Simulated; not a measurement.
**Convergence study of the k-point mesh for Ca2Si (I4mm, 3 atoms in the cell)**

```xyz
3
Lattice="0.0000 3.5673 3.5673 3.5673 0.0000 3.5673 3.5673 3.5673 0.0000" Properties=species:S:1:pos:R:3 pbc="T T T"
Ca     5.3510     5.3510     5.3510
Ca     1.7837     1.7837     1.7837
Si     0.0000     0.0000     0.0500
```

Computed with PBEsol, default PAW files made with PBE (plane waves).

Base settings: basis.ecutwfc = 30.9 Ry; kpoints.mp_grid.grid = 6 6 6; hamiltonian.xc = pbesol; hamiltonian.pseudopotentials = {kind: paw} (the program's default PAW files); scf.occupations.method = fermi_dirac; scf.occupations.width = 0.0037 Ry.

The second cell is the first with its lattice scaled by 0.98.

Only quantities that move along the ladder and can be compared are tabulated.

The count of work is k-points × plane waves × bands × iterations; it is no time. 

The starting cell comes from a database of computed structures (which also holds hypothetical and non-ambient phases and stackings), without a prior relaxation at this level. Its lattice was rescaled by up to half a per cent. One atom was moved a little off its site on purpose. The program's pressure includes its estimate of the finite-basis (Pulay) stress.

```csv
kpoints.mp_grid.grid,free energy less the last step's (meV/atom),energy of the compressed cell less the first (meV/atom),pressure (GPa),largest difference of a force vector from the last step's (eV/Å),gap on the mesh (eV),count of work / last
2 2 2,220.31,6.80,-0.58,0.056,0.361,0.0099
3 3 3,24.54,3.74,-0.83,0.002,1.024,0.015
4 4 4,5.01,5.47,-0.69,0.002,0.485,0.032
5 5 5,1.71,5.87,-0.65,0.001,0.711,0.044
6 6 6,0.54,5.82,-0.66,0.000,0.493,0.074
7 7 7,0.21,5.83,-0.66,0.000,0.610,0.099
8 8 8,0.09,5.81,-0.66,0.000,0.495,0.15
9 9 9,0.04,5.80,-0.66,0.000,0.566,0.19
10 10 10,0.02,5.80,-0.66,0.000,0.495,0.25
12 12 12,0.00,5.79,-0.66,0.000,0.495,0.40
13 13 13,0.00,5.79,-0.66,0.000,0.529,0.48
14 14 14,0.00,5.79,-0.66,0.000,0.495,0.60
16 16 16,0.00,5.79,-0.66,0.000,0.495,0.86
17 17 17,0.00,5.79,-0.66,0.000,0.515,1.0
```

Coarsest kpoints.mp_grid.grid that holds the forces within 0.02 eV/Å of the last step, with all finer ones: 3 3 3, at 0.015 of the last step's count of work; the step before is off by 0.056 eV/Å.

Coarsest kpoints.mp_grid.grid that holds the free energy within 1 meV/atom of the last step, with all finer ones: 6 6 6, at 0.074 of the last step's count of work; the step before is off by 1.7 meV/atom.

The energy difference between the two cells stays within 1 meV/atom of the last step's from 4 4 4 on, the total only from 6 6 6 on: much of the error is common to both cells and cancels.

The gap on the mesh jumps up and down from mesh to mesh; it is no smooth measure of convergence.

Keys are those of the program.
